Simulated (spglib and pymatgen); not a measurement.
Space group Pba2 (No. 32); a = 10.2096 Å, b = 10.8021 Å, c = 6.6517 Å, α = β = γ = 90.00°

```
atom  site  symmetry       x       y       z
----  ----  --------  ------  ------  ------
Cs      2a       ..2  0.0000  0.0000  0.9957
Cs      4c         1  0.3028  0.1994  0.5003
H       2a       ..2  0.0000  0.0000  0.5093
S       4c         1  0.1153  0.3842  0.0008
F       4c         1  0.0405  0.2977  0.8118
F       4c         1  0.2096  0.4567  0.1959
F       4c         1  0.2143  0.4591  0.8141
F       4c         1  0.0386  0.2910  0.1810
F       4c         1  0.2292  0.2791  0.0001
F       4c         1  0.0212  0.1040  0.5105
```

Primitive lattice vectors (Å):
```
10.2096   0.0000   0.0000
 0.0000  10.8021   0.0000
 0.0000   0.0000   6.6517
```

### Question
Compute the reciprocal basis b1, b2, b3 (a_i·b_j = 2π δ_ij).

### Answer
rows in 1/Å:
```
0.6154  0.0000  0.0000
0.0000  0.5817  0.0000
0.0000  0.0000  0.9446
```

Zone volume 0.3381 Å⁻³.

### Question
Reduce the Γ-centred 4×2×4 Monkhorst–Pack mesh by symmetry and time reversal: how many points are left?

### Answer
18 of 32.

Coordinates from mp-1226414 of the Materials Project (computed, not measured). (spglib and pymatgen; tolerance 0.01 Å.)
